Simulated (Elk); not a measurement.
Elk run on CsH (Pm-3m, 2 atoms in the cell): self-consistent single point.

Level of theory: Elk with PBEsol, all-electron FP-LAPW, Elk's shipped species files, default APW+lo basis.

```xyz
2
Lattice="3.8146 0.0000 0.0000 0.0000 3.8146 0.0000 0.0000 0.0000 3.8146" Properties=species:S:1:pos:R:3 pbc="T T T"
Cs     0.0000     0.0000     0.0000
H      1.9073     1.9073     1.9073
```

Reference input (self-consistent single point, DFT, LDA (PW92), all-electron FP-LAPW, Elk's shipped species files, default APW+lo basis): xctype = 3; rgkmax = 7; stype = 0; swidth = 0.0001 Ha; ngridk = 7 7 7. This run's input differs from it in these lines:

```diff
@@ -4,3 +4,3 @@
 xctype
-  3
+  22
```

Output, abridged:

```
│ Self-consistent loop started │
│ Loop number : 1 │
 total energy                :     -7787.15752995
│ Loop number : 2 │
 total energy                :     -7787.24077379
RMS change in Kohn-Sham potential (target) :    257.5142448     (  0.1000000000E-05)
Absolute change in total energy (target)   :   0.8324383685E-01 (  0.1000000000E-03)
│ Loop number : 3 │
 total energy                :     -7788.30340155
RMS change in Kohn-Sham potential (target) :    153.3063539     (  0.1000000000E-05)
Absolute change in total energy (target)   :    1.083438722     (  0.1000000000E-03)
│ Loop number : 4 │
   [... lines left out ...]
Absolute change in total energy (target)   :   0.2497408386E-03 (  0.1000000000E-03)
│ Loop number : 18 │
 total energy                :     -7787.77984624
RMS change in Kohn-Sham potential (target) :   0.9641068548E-05 (  0.1000000000E-05)
Absolute change in total energy (target)   :   0.5825746121E-04 (  0.1000000000E-03)
│ Loop number : 19 │
 total energy                :     -7787.77983293
RMS change in Kohn-Sham potential (target) :   0.9135382852E-06 (  0.1000000000E-05)
Absolute change in total energy (target)   :   0.1253203664E-05 (  0.1000000000E-03)
Convergence targets achieved

│ Loop number : 20 │

Energies :
 Fermi                       :     0.111565607062
 total energy                :     -7787.77983125

Density of states at Fermi energy :   0.8536307481E-05
 (states/Hartree/unit cell)

Estimated indirect band gap :   0.1073822920
 from k-point     20 to k-point      4
Estimated direct band gap   :   0.1111704712
 at k-point      4

Charges :
 core                        :    36.00000000
 valence                     :    20.00000000
 interstitial                :    2.302613379
 muffin-tins (core leakage)
  species :    1 (Cs)
   atom    1                 :    53.02410150     (  0.1248440509E-04)
  species :    2 (H)
   atom    1                 :   0.6732851203     (   0.000000000    )
 total in muffin-tins        :    53.69738662
 total calculated charge     :    55.99894614
 total charge                :    56.00000000
 error                       :   0.1053861482E-02

│ Self-consistent loop stopped │
```

The run converged in 20 iterations. The count includes the last loop, which Elk runs after its targets are met. Against the reference run the gap on the mesh goes from 2.757 to 2.922 eV.

The starting cell comes from a database of computed structures (which also holds hypothetical and non-ambient phases and stackings), without a prior relaxation at this level. Its lattice was rescaled by a random factor within 2.5 % of one. Values depend on the basis (sphere radii, cutoffs, local orbitals), which need not be converged.
